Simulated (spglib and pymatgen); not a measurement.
**Ti$_{2}$GeC structure problem**

A powder of Ti$_{2}$GeC is hexagonal.

Simulated powder pattern, Co Kα, λ = 1.79026 Å (kinematic, ideal powder, no thermal factors, no anomalous dispersion; the 18 strongest lines at most, above 1 %, up to 2θ = 90°):

| 2θ (°) | I/Imax (%) |
|---|---|
| 15.94 | 3.9 |
| 32.19 | 1.5 |
| 39.12 | 21 |
| 39.98 | 3.3 |
| 42.49 | 4.6 |
| 46.42 | 100 |
| 49.14 | 16 |
| 57.61 | 3.9 |
| 64.53 | 14 |
| 67.35 | 1.1 |
| 70.88 | 20 |
| 73.20 | 1.0 |
| 84.07 | 2.4 |
| 89.03 | 15 |

Problem. Assign Miller indices and find the cell.

Solution. Centring P, a = 3.0873 Å, b = 3.0873 Å, c = 12.9156 Å, α = 90.00°, β = 90.00°, γ = 120.00°. Lines: 15.94° (0002), 32.19° (0004), 39.12° (1 0 -1 0), 39.98° (1 0 -1 1), 42.49° (1 0 -1 2), 46.42° (1 0 -1 3), 49.14° (0006), 57.61° (1 0 -1 5), 64.53° (1 0 -1 6), 67.35° (0008), 70.88° (1 1 -2 0), 73.20° (1 1 -2 2), 84.07° (2 0 -2 0), 89.03° (2 0 -2 3). The structure behind the pattern has space group P6₃/mmc (No. 194); the lines alone need not fix it.

The structure is the DFT-relaxed one (GGA, GGA+U or r2SCAN) of Materials Project entry mp-9958. By spglib and pymatgen, symprec 0.01 Å.
